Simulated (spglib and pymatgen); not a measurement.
The cell below is in an arbitrary setting: basis, origin, orientation and order of atoms are not standard.

```xyz
21
Lattice="4.6418 -8.0398 3.5831 0.0000 0.0000 -3.5831 13.9253 -8.0398 0.0000" Properties=species:S:1:pos:R:3 pbc="T T T"
Er    11.3669    -7.3106    -1.2696
Er     6.7252    -4.6307    -3.0611
Mn    12.1639    -9.6252     0.5220
Mn     3.6894    -5.4630     0.5220
Mn    16.1818   -12.2124    -1.2696
Mn     8.9639    -6.8434     0.5220
Mn    13.9979    -9.0295    -1.2696
Mn     6.6277    -8.1563     0.5220
Mn    14.4690   -10.9920     0.5220
Mn    10.4562   -10.3898     2.3135
Mn     5.2054    -6.5596     2.3135
Mn     3.7206    -2.7834    -3.0611
Mn     8.5628    -8.7296     2.3135
Mn    13.7973   -13.0220     2.3135
P      7.5129    -6.6794    -1.2696
P     12.7474   -10.9638     2.3135
P      4.5570    -4.2884    -1.2696
P      9.9345    -8.9684     0.5220
P     15.2892   -13.2809     0.5220
P     18.1606   -15.7619     0.5220
P      2.0834    -1.9507    -1.2696
```

Task: Determine the space group and list the independent atoms.

Result: Hexagonal, point group -6, Pearson symbol hP21; the primitive cell holds 21 atoms. Sites, in one of the equivalent choices of origin:

Space group P-6 (No. 174); a = b = 9.284 Å, c = 3.583 Å, α = β = 90.00°, γ = 120.00°

| atom | site | symmetry | x | y | z |
|---|---|---|---|---|---|
| Er | 1a | -6.. | 0.0000 | 0.0000 | 0.0000 |
| Er | 1f | -6.. | 0.6667 | 0.3333 | 0.5000 |
| Mn | 3j | m.. | 0.3830 | 0.0934 | 0.0000 |
| Mn | 3j | m.. | 0.2138 | 0.3903 | 0.0000 |
| Mn | 3k | m.. | 0.2879 | 0.2298 | 0.5000 |
| Mn | 3k | m.. | 0.1052 | 0.5421 | 0.5000 |
| P | 3j | m.. | 0.6241 | 0.0785 | 0.0000 |
| P | 3k | m.. | 0.0512 | 0.2574 | 0.5000 |
| P | 1c | -6.. | 0.3333 | 0.6667 | 0.0000 |

Coordinates from mp-1191019 of the Materials Project (computed, not measured). By spglib and pymatgen, symprec 0.01 Å.
